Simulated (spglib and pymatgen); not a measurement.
Simulated powder pattern, Co Kα, λ = 1.79026 Å (kinematic, ideal powder, no thermal factors, no anomalous dispersion; the 14 strongest lines at most, above 1 %, up to 2θ = 90°):

```csv
2θ (°),I/Imax (%)
19.12,30
27.81,75
28.41,100
30.94,73
32.40,43
32.50,50
35.16,26
36.56,68
40.38,44
48.93,25
50.02,59
52.15,37
54.09,42
55.01,34
```

Task: To which candidate does the pattern belong?
(A) La(LuS2)3, P2₁/m (No. 11), a = 10.9417 Å, b = 3.9374 Å, c = 11.1757 Å, α = γ = 90.00°, β = 109.04°
(B) Lu2ZnS4, Pnma (No. 62), a = 13.1996 Å, b = 7.6731 Å, c = 6.2219 Å, α = β = γ = 90.00°
(C) Sr(LuS2)2, Pnma (No. 62), a = 11.9019 Å, b = 3.9036 Å, c = 14.0760 Å, α = β = γ = 90.00°
(D) La(TmS2)3, P2₁/m (No. 11), a = 10.9952 Å, b = 3.9644 Å, c = 11.2478 Å, α = γ = 90.00°, β = 108.95°

Result: A, La(LuS2)3, P2₁/m (No. 11), a = 10.9417 Å, b = 3.9374 Å, c = 11.1757 Å, α = γ = 90.00°, β = 109.04°

Other candidates: Lu2ZnS4, DFT-relaxed, Materials Project mp-18332; Sr(LuS2)2, DFT-relaxed, Materials Project mp-1192751; La(TmS2)3, DFT-relaxed, Materials Project mp-1106294.

Structure: Materials Project mp-1106254, relaxed with DFT. Analysis: spglib and pymatgen, 0.01 Å.
